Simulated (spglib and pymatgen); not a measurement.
## Ba2(IrO3)3 structure problem

Ba$_{2}$(IrO$_{3}$)$_{3}$: cubic, a = 9.4921 Å, b = 9.4921 Å, c = 9.4921 Å, α = 90.00°, β = 90.00°, γ = 90.00°.

### Question
Compute d for (031) and (1 -2 1) and their interplanar angle.

### Answer
d(031) = 3.002 Å, d(1 -2 1) = 3.875 Å, angle between normals 130.2°; both lie in the zone [5 1 -3].

### Question
Compute d for (2 1 -1) and (-1 3 -2) and their interplanar angle.

### Answer
d(2 1 -1) = 3.875 Å, d(-1 3 -2) = 2.537 Å, angle between normals 70.9°; both lie in the zone [157].

### Question
Compute d for (322) and (130) and their interplanar angle.

### Answer
d(322) = 2.302 Å, d(130) = 3.002 Å, angle between normals 46.3°; both lie in the zone [-6 2 7].

Structure: Materials Project mp-510508, relaxed with DFT. By spglib and pymatgen, symprec 0.01 Å.
